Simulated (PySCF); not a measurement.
Gas-phase reaction: 2 HBNH + NH2 ⇌ 2 BH3 + 3 N

Energies from PySCF (xtb for GFN2), thermal terms from the rigid-rotor harmonic-oscillator model, ideal gas at 1 bar. † marks an energy on the PBE0/def2-TZVP geometry and frequencies; other levels use their own. MP2 and CCSD(T) freeze the core. 6-31G* has spherical d functions here. Open shells (unrestricted): NH2 (multiplicity 2), N (multiplicity 4); the rest are closed-shell singlets. GFN2 has no spin-polarisation term. HBNH: computed as isolated molecules; such fragments, hydroxides, amides, oligomers or adducts are transient or little studied in the gas. MP2 isn't extrapolated to the basis-set limit; its ΔH°(298 K) is 1245.7 kJ in def2-SVP and 1321.5 kJ in def2-TZVPP. CCSD(T) isn't extrapolated to the basis-set limit; its ΔH°(298 K) is 1180.7 kJ in def2-SVP and 1243.9 kJ in def2-TZVPP. The harmonic model lacks anharmonicity and excited electronic states, which grow with temperature; levels with a mode under 35 cm⁻¹ are left out.

ΔH° and ΔS° at 298 K: CCSD(T)/def2-SVP† 1181 kJ, 222 J/K; GFN2-xTB 2211 kJ, 219 J/K; HF/6-31G* 495 kJ, 228 J/K; MP2/def2-TZVPP† 1322 kJ, 222 J/K; PBE/def2-SVP 1477 kJ, 223 J/K; PBE0/def2-QZVP† 1360 kJ, 222 J/K.

Task: With the heat capacities included, give log10 K (1 bar) at 600, 1000, 1400, 2000, 2500 K from CCSD(T)/def2-SVP†, GFN2-xTB, HF/6-31G*, MP2/def2-TZVPP†, PBE/def2-SVP, PBE0/def2-QZVP†.

Result: 
| T (K) | CCSD(T)/def2-SVP† | GFN2-xTB | HF/6-31G* | MP2/def2-TZVPP† | PBE/def2-SVP | PBE0/def2-QZVP† |
|---|---|---|---|---|---|---|
| 600 | -91.1 | -181.0 | -31.1 | -103.4 | -116.8 | -106.7 |
| 1000 | -49.9 | -103.9 | -13.8 | -57.3 | -65.3 | -59.3 |
| 1400 | -32.3 | -70.9 | -6.3 | -37.5 | -43.2 | -38.9 |
| 2000 | -19.0 | -46.0 | -0.6 | -22.6 | -26.6 | -23.6 |
| 2500 | -12.7 | -34.5 | 2.0 | -15.7 | -18.8 | -16.5 |
